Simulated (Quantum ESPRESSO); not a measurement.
# Electric field gradients in SiO2

```xyz
24
Lattice="6.8758 0.0000 0.0000 0.0000 7.0117 0.0000 0.0000 0.0000 7.0126" Properties=species:S:1:pos:R:3 pbc="T T T"
Si     5.1616     5.2138     4.8747
Si     5.1521     1.7979     1.3684
Si     1.7237     5.3037     2.1379
Si     1.7142     1.7080     5.6442
Si     0.0527     3.8921     6.9816
Si     3.3853     3.1196     3.4753
Si     3.4906     6.6255     0.0310
Si     6.8232     0.3862     3.5373
O      0.4035     1.2624     4.8128
O      3.0345     5.7493     1.3064
O      3.8414     2.2435     2.1999
O      6.4724     4.7682     5.7062
O      3.9560     5.6357     5.8603
O      6.3578     1.3760     2.3540
O      0.5181     4.8819     1.1523
O      2.9198     2.1298     4.6586
O      4.7421     0.5549     0.4241
O      5.5717     6.4568     3.9304
O      1.3041     2.9509     6.5886
O      2.1338     4.0608     3.0823
O      1.2162     6.5233     3.0590
O      2.2217     0.4884     6.5653
O      4.6541     3.9943     3.9536
O      5.6596     3.0174     0.4473
```
The geometry is a computed Materials Project entry, not a measured one. It is SiO2 in P2₁2₁2₁; whether this form has been observed was not checked. Stability against distortions was not tested. Forces on the atoms reach 0.13 eV/Å at this level.

Computed: field gradients by PBE PAW (JTH datasets; density from pw.x of a modified build of Quantum ESPRESSO, gradients reconstructed from it by a script), 22.5 Ha, k-mesh 4×3×3 through Γ.

```json
[
 {"site": "Si1 (atoms 1, 2, 3, 4)", "site symmetry": "1", "Vzz (10²¹ V/m²)": "-0.45", "η_Q": "0.98", "∣C_Q∣ (MHz)": "–"},
 {"site": "Si2 (atoms 5, 6, 7, 8)", "site symmetry": "1", "Vzz (10²¹ V/m²)": "0.45", "η_Q": "0.97", "∣C_Q∣ (MHz)": "–"},
 {"site": "O1 (atoms 9, 10, 11, 12)", "site symmetry": "1", "Vzz (10²¹ V/m²)": "8.87", "η_Q": "0.20", "∣C_Q∣ (MHz)": "5.49 (¹⁷O)"},
 {"site": "O2 (atoms 13, 14, 15, 16)", "site symmetry": "1", "Vzz (10²¹ V/m²)": "9.04", "η_Q": "0.16", "∣C_Q∣ (MHz)": "5.59 (¹⁷O)"},
 {"site": "O3 (atoms 17, 18, 19, 20)", "site symmetry": "1", "Vzz (10²¹ V/m²)": "8.88", "η_Q": "0.19", "∣C_Q∣ (MHz)": "5.49 (¹⁷O)"},
 {"site": "O4 (atoms 21, 22, 23, 24)", "site symmetry": "1", "Vzz (10²¹ V/m²)": "9.06", "η_Q": "0.17", "∣C_Q∣ (MHz)": "5.61 (¹⁷O)"}
]
```

Quadrupole moments taken as inputs (sizes, barn, from the tables of PySCF and pymatgen): ¹⁷O 0.0256.

Principal values are ordered |Vxx| ≤ |Vyy| ≤ |Vzz|, η = (Vxx − Vyy)/Vzz, and C_Q = eQVzz/h is given by its size. Cores are frozen. Against all-electron runs on small test molecules, this scheme's |Vzz| missed by −6 % on Si, −2 to +6 % on O. Where η passes 0.9 the sign of Vzz means little. The structure is static (0 K, no zero-point motion).
